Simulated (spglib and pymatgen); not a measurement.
**KGeBr3 in P2₁/m**

Space group P2₁/m (No. 11); a = 5.981 Å, b = 7.424 Å, c = 8.100 Å, α = 90.00°, β = 107.65°, γ = 90.00°

| atom | site | symmetry | x | y | z |
|---|---|---|---|---|---|
| K | 2e | m | 0.3284 | 0.7500 | 0.1929 |
| Ge | 2e | m | 0.0520 | 0.7500 | 0.6105 |
| Br | 4f | 1 | 0.1787 | 0.0016 | 0.8240 |
| Br | 2e | m | 0.3632 | 0.2500 | 0.3854 |

Q: Describe the stacking of atomic layers parallel to (010) and the surface mesh of an ideal cut.

A: Surface mesh 5.981 Å × 8.100 Å, angle 107.6°, area 46.17 Å². The stacking repeats (up to a lateral shift) every 7.424 Å. Layers (atoms within 0.1 Å grouped), per mesh:

| layer | height (Å) | atoms | formal charge | gap to next (Å) |
|---|---|---|---|---|
| 1 | 0.00 | Br Ge K | +2 | 1.86 |
| 2 | 1.86 | Br2 | -2 | 1.86 |
| 3 | 3.71 | Br Ge K | +2 | 1.86 |
| 4 | 5.57 | Br2 | -2 | 1.86 |

With formal charges K +1, Ge +2, Br -1: every repeat unit of whole layers carries a dipole, Tasker type III (polar); the ideal cut needs charge compensation.

Coordinates from mp-998612 of the Materials Project (computed, not measured). By spglib and pymatgen, symprec 0.01 Å.
